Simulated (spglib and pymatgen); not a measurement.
# Tb(PRu)₂ in I4/mmm

Space group I4/mmm (No. 139); a = 4.0377 Å, b = 4.0377 Å, c = 9.5563 Å, α = 90.00°, β = 90.00°, γ = 90.00°

```csv
atom,site,symmetry,x,y,z
Tb,2a,4/mmm,0.0000,0.0000,0.0000
P,4e,4mm,0.0000,0.0000,0.3740
Ru,4d,-4m2,0.0000,0.5000,0.2500
```

In the conventional cell, repeated periodically, the Ru atom at (0.0000, 0.5000, 0.2500) of the first cell is removed; no atom relaxes.

Q: Give the symmetry of the changed crystal and its independent sites.

A: Tetragonal, point group -42m (order 8, from 16), Pearson symbol tP9. Geometry alone; nothing is said of energy. Sites in one of the equivalent settings:

Space group P-4m2 (No. 115); a = b = 4.0377 Å, c = 9.5563 Å, α = β = γ = 90.00°

```csv
atom,site,symmetry,x,y,z
Tb,2g,2mm.,0.0000,0.5000,0.2500
P,2g,2mm.,0.5000,0.0000,0.1240
Ru,1a,-4m2,0.0000,0.0000,0.0000
P,2g,2mm.,0.5000,0.0000,0.3760
Ru,1c,-4m2,0.5000,0.5000,0.5000
Ru,1d,-4m2,0.0000,0.0000,0.5000
```

Coordinates from mp-570554 of the Materials Project (computed, not measured). Worked out with spglib and pymatgen to 0.01 Å.
